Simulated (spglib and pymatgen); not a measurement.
Total pair distribution g(r) of the ideal crystal, all pairs weighted alike, broadened by a Gaussian of σ = 0.08 Å:

```json
[
 {"r (Å)": "1.2", "g(r)": "0.00"},
 {"r (Å)": "1.3", "g(r)": "0.18"},
 {"r (Å)": "1.4", "g(r)": "1.53"},
 {"r (Å)": "1.5", "g(r)": "2.70"},
 {"r (Å)": "1.6", "g(r)": "1.01"},
 {"r (Å)": "1.7", "g(r)": "0.19"},
 {"r (Å)": "1.8", "g(r)": "0.94"},
 {"r (Å)": "1.9", "g(r)": "1.68"},
 {"r (Å)": "2.0", "g(r)": "0.63"},
 {"r (Å)": "2.1", "g(r)": "0.05"},
 {"r (Å)": "2.2", "g(r)": "0.03"},
 {"r (Å)": "2.3", "g(r)": "0.39"},
 {"r (Å)": "2.4", "g(r)": "1.33"},
 {"r (Å)": "2.5", "g(r)": "1.17"},
 {"r (Å)": "2.6", "g(r)": "0.79"},
 {"r (Å)": "2.7", "g(r)": "1.20"},
 {"r (Å)": "2.8", "g(r)": "1.01"},
 {"r (Å)": "2.9", "g(r)": "0.50"},
 {"r (Å)": "3.0", "g(r)": "0.62"},
 {"r (Å)": "3.1", "g(r)": "0.81"},
 {"r (Å)": "3.2", "g(r)": "0.75"},
 {"r (Å)": "3.3", "g(r)": "0.60"},
 {"r (Å)": "3.4", "g(r)": "0.64"},
 {"r (Å)": "3.5", "g(r)": "0.88"},
 {"r (Å)": "3.6", "g(r)": "1.33"},
 {"r (Å)": "3.7", "g(r)": "1.27"},
 {"r (Å)": "3.8", "g(r)": "1.54"},
 {"r (Å)": "3.9", "g(r)": "1.88"},
 {"r (Å)": "4.0", "g(r)": "1.65"},
 {"r (Å)": "4.1", "g(r)": "1.04"},
 {"r (Å)": "4.2", "g(r)": "0.73"},
 {"r (Å)": "4.3", "g(r)": "0.69"},
 {"r (Å)": "4.4", "g(r)": "0.78"},
 {"r (Å)": "4.5", "g(r)": "1.04"},
 {"r (Å)": "4.6", "g(r)": "1.44"},
 {"r (Å)": "4.7", "g(r)": "1.53"},
 {"r (Å)": "4.8", "g(r)": "1.35"},
 {"r (Å)": "4.9", "g(r)": "1.14"},
 {"r (Å)": "5.0", "g(r)": "0.97"},
 {"r (Å)": "5.1", "g(r)": "0.86"},
 {"r (Å)": "5.2", "g(r)": "0.92"},
 {"r (Å)": "5.3", "g(r)": "0.70"},
 {"r (Å)": "5.4", "g(r)": "0.46"},
 {"r (Å)": "5.5", "g(r)": "0.62"},
 {"r (Å)": "5.6", "g(r)": "0.82"},
 {"r (Å)": "5.7", "g(r)": "0.87"},
 {"r (Å)": "5.8", "g(r)": "1.07"},
 {"r (Å)": "5.9", "g(r)": "1.16"},
 {"r (Å)": "6.0", "g(r)": "0.87"}
]
```

Q: Which structure gives this pair distribution?
A) FeSO4, Cmcm (No. 63), a = 5.2725 Å, b = 7.9510 Å, c = 6.5223 Å, α = β = γ = 90.00°
B) Bi2SO2, Pnnm (No. 58), a = 3.8773 Å, b = 11.9637 Å, c = 3.8426 Å, α = β = γ = 90.00°
C) Cu2SO4, Fddd, origin choice 1 (No. 70), a = 4.6060 Å, b = 10.8710 Å, c = 15.0136 Å, α = β = γ = 90.00°
D) Ba(CuS)2, I4/mmm (No. 139), a = b = 3.9019 Å, c = 12.6501 Å, α = β = γ = 90.00°

A: C, Cu2SO4, Fddd, origin choice 1 (No. 70), a = 4.6060 Å, b = 10.8710 Å, c = 15.0136 Å, α = β = γ = 90.00°

Other candidates: Bi2SO2, DFT-relaxed, Materials Project mp-27891; FeSO4, DFT-relaxed, Materials Project mp-19112; Ba(CuS)2, DFT-relaxed, Materials Project mp-4255.

The structure is the DFT-relaxed one (GGA, GGA+U or r2SCAN) of Materials Project entry mp-28491. (spglib and pymatgen; tolerance 0.01 Å.)
